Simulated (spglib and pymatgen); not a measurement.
Data:

```
Sc3Co2Ge3
1.0
    2.02077    -4.95181     0.00000
    2.02077     4.95181     0.00000
    0.00000     0.00000    13.29106
Sc Co Ge
6 4 6
Direct
  0.57997   0.42003   0.88945
  0.42003   0.57997   0.11055
  0.42003   0.57997   0.38945
  0.57997   0.42003   0.61055
  0.85343   0.14657   0.75000
  0.14657   0.85343   0.25000
  0.29097   0.70903   0.90204
  0.70903   0.29097   0.09796
  0.70903   0.29097   0.40204
  0.29097   0.70903   0.59796
  0.87680   0.12320   0.96015
  0.12320   0.87680   0.03985
  0.12320   0.87680   0.46015
  0.87680   0.12320   0.53985
  0.15355   0.84645   0.75000
  0.84645   0.15355   0.25000
```

Determine the space group and list the independent atoms.

Orthorhombic, point group mmm, Pearson symbol oS32; the primitive cell holds 16 atoms. Sites, in one of the equivalent choices of origin:

Space group Cmcm (No. 63); a = 4.0415 Å, b = 9.9036 Å, c = 13.2911 Å, α = β = γ = 90.00°

```
atom  site  symmetry       x       y       z
----  ----  --------  ------  ------  ------
Sc      8f       m..  0.0000  0.4200  0.1105
Sc      4c       m2m  0.0000  0.1466  0.2500
Co      8f       m..  0.0000  0.7090  0.0980
Ge      8f       m..  0.0000  0.1232  0.0398
Ge      4c       m2m  0.0000  0.1536  0.7500
```

Coordinates from mp-31191 of the Materials Project (computed, not measured). By spglib and pymatgen, symprec 0.01 Å.
